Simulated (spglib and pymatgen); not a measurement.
Space group I-4m2 (No. 119); a = 7.4612 Å, b = 7.4612 Å, c = 6.5668 Å, α = 90.00°, β = 90.00°, γ = 90.00°

```tsv
atom	site	symmetry	x	y	z
La	2d	-4m2	0.5000	0.0000	0.2500
V	2c	-4m2	0.0000	0.5000	0.2500
V	2b	-4m2	0.0000	0.0000	0.5000
Bi	2a	-4m2	0.0000	0.0000	0.0000
O	8i	.m.	0.0000	0.3191	0.0818
O	8i	.m.	0.1788	0.0000	0.3300
```

Q: Decompose the zone-centre vibrations into irreducible representations and say which are IR or Raman active.

A: Point group -42m, 12 atoms in the primitive cell, 36 modes. Γ = 4A1 + 2A2 + 2B1 + 8B2 + 10E. Acoustic: B2 + E. IR active: 7B2 + 9E. Raman active: 4A1 + 2B1 + 7B2 + 9E. Silent: 2A2. (Labels as in phonopy's character tables, standard setting.)

Q: Which tensor components does the point group allow?

A: Point group: -42m
Centre of inversion: no
Chiral (Sohncke) group: no
Spontaneous polarisation: forbidden
Dielectric tensor: 2 independent; non-zero ε11, ε22, ε33
Piezoelectric tensor: 2 independent; non-zero d15, d24, d31, d32
Elastic tensor: 6 independent; non-zero C11, C12, C13, C22, C23, C33, C44, C55, C66

(Cartesian frame: a along x, b in the xy plane; Voigt indices.)

The structure is the DFT-relaxed one (GGA, GGA+U or r2SCAN) of Materials Project entry mp-1222712. By spglib and pymatgen, symprec 0.01 Å.
